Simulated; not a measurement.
A geometry optimisation was started from the structure below. [Si(Me)Cl3]+, reference geometry (rough parent molecule geometry).

```xyz
8

C     -1.0417    -0.2030     0.0362
Si     0.8219     0.1602    -0.0286
Cl     1.7054    -1.0014    -1.4292
Cl     1.1327     2.1033    -0.4967
Cl     1.6651    -0.2243     1.7694
H     -1.2316    -1.2430     0.2865
H     -1.5367     0.4111     0.7833
H     -1.5152    -0.0029    -0.9209
```
Charge +1, spin multiplicity 2.

Task: Does this structure survive relaxation with PBE0/def2-TZVP, unrestricted, and what comes out?

Result: After 9 energy evaluations the energy has fallen by 52.7 kJ/mol and the intended bonds are there, in a shape that is four-coordinate with largest angles of 117° and 117°. The end point (C3v): minimum.

Final distances Si2–C1 2.154 Å, Si2–Cl3 1.982 Å, Si2–Cl4 1.982 Å, Si2–Cl5 1.982 Å; angles at Si2 101, 101, 101, 117, 117, 117°.

At the end point <S²> = 0.75. Bonds are judged by distance (1.2 times the sum of covalent radii, 1.32 for bridging hydrogen, 1.5 where pieces are held stiffly; atoms across a flat four-ring of two O, N, S or halogen bridges, and doubly bridged s-block atoms, are not joined).
